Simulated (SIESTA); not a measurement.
**Converging the cutoff of the real-space grid: TiO2 (Cmm2, 6 atoms in the cell)**

```yaml
crystal:
  lattice:
    - [4.57623, 0.00000, 0.00000]
    - [0.00000, 4.57623, 0.00000]
    - [0.00000, 0.00000, 2.95112]
  atoms:
    - { symbol: Ti, position: [0.00000, 0.00000, 0.01694] }
    - { symbol: Ti, position: [0.50000, 0.50000, 0.50000] }
    - { symbol: O, position: [0.30500, 0.30500, 0.00000] }
    - { symbol: O, position: [0.80500, 0.19500, 0.50000] }
    - { symbol: O, position: [0.19500, 0.80500, 0.50000] }
    - { symbol: O, position: [0.69500, 0.69500, 0.00000] }
```

Computed with GGA PBE, numerical atomic orbitals DZP, PseudoDojo PBE standard norm-conserving potentials (rewritten from UPF to PSML) (SIESTA).

Base settings: XC.functional = GGA; XC.authors = PBE; potentials = PseudoDojo PBE standard; PAO.BasisSize = DZP; PAO.EnergyShift = 0.01 Ry; MeshCutoff = 300 Ry; kgrid.MonkhorstPack = 2 2 3; OccupationFunction = FD; ElectronicTemperature = 50 meV; MaxSCFIterations = 150.

The second cell is the first with its lattice scaled by 0.98.

The mesh stays at the base's, so the ladder's end is converged at best in this setting alone.

Only quantities that move along the ladder and can be compared are tabulated; the gap is left out on so coarse a mesh.

The starting cell has typed, rounded lattice constants, without a prior relaxation at this level. Its lattice was rescaled by up to half a per cent. One atom was moved a little off its site on purpose. Values carry the incompleteness of an atom-centred basis. In the base run, with a pressure of about 9 GPa the cell is away from its equilibrium volume at this level. The mesh is very coarse (it stands for a supercell whose shortest vector is 9 Å): a converged loop gives no converged values here.

```csv
MeshCutoff,free energy less the last step's (meV/atom),energy of the compressed cell less the first (meV/atom),pressure (GPa),largest difference of a force vector from the last step's (eV/Å)
105 Ry (119 Ry used),6.00,64.01,8.80,0.097
120 Ry (127 Ry used),5.47,67.13,8.81,0.094
165 Ry (171 Ry used),5.27,64.38,8.53,0.028
180 Ry (183 Ry used),3.28,64.97,8.68,0.014
270 Ry (286 Ry used),1.19,65.42,8.45,0.009
300 Ry (304 Ry used),1.05,65.45,8.52,0.006
360 Ry (385 Ry used),0.58,65.34,8.61,0.016
405 Ry (411 Ry used),0.33,65.44,8.52,0.006
525 Ry (541 Ry used),0.13,65.43,8.67,0.010
720 Ry (731 Ry used),0.00,65.38,8.60,0.000
```

Coarsest MeshCutoff that holds the free energy within 2 meV/atom of the last step, with all finer ones: 270 Ry (286 Ry used); the step before is off by 3.3 meV/atom.

Coarsest MeshCutoff that holds the forces within 0.02 eV/Å: not settled: the last two steps still differ by 0.010 eV/Å, over half the tolerance, so the ladder does not show it.

Coarsest MeshCutoff that holds the energy of the compressed cell less the first within 0.5 meV/atom of the last step, with all finer ones: 180 Ry (183 Ry used); the step before is off by 1.0 meV/atom.

The energy difference between the two cells stays within 1 meV/atom of the last step's from 180 Ry on, the total only from 360 Ry on: much of the error is common to both cells and cancels.

Two neighbours can agree and both be off: 105 Ry and 120 Ry differ by 0.53 meV/atom in the free energy, yet lie about 5.5 meV/atom from the last step.

Left out of this page: 3 runs of the series outside the window shown, repeating another row's setting, or not comparable.
